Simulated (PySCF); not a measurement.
Gas-phase reaction: 4 ZnCH₃ + C₂H₄ → 4 ZnH₂ + 2 C₃H₄ (propyne)

Method: PySCF energies (xtb for GFN2) plus ideal-gas RRHO corrections (1 bar). † marks an energy on the PBE0/def2-TZVP geometry and frequencies; other levels use their own. Open shells (unrestricted): ZnCH₃ (multiplicity 2); the rest are closed-shell singlets. GFN2 has no spin-polarisation term. Zn: all electrons, no relativistic terms. ZnCH₃, ZnH₂: computed as isolated molecules; such fragments, hydroxides, amides, oligomers or adducts are transient or little studied in the gas.

M06-2X/def2-TZVP† gives ΔH°(298 K) = 161 kJ.

Q: What do ωB97X-V/def2-TZVP†, GFN2-xTB, r2SCAN/def2-TZVP† give?

A: ωB97X-V/def2-TZVP†: 53 kJ; GFN2-xTB: -490 kJ; r2SCAN/def2-TZVP†: 115 kJ. For scale, ΔH°(298 K) is 161 kJ at this level, 57 kJ at ωB97M-V/def2-TZVP†, and runs from -490 to 266 kJ over the 20 levels computed.
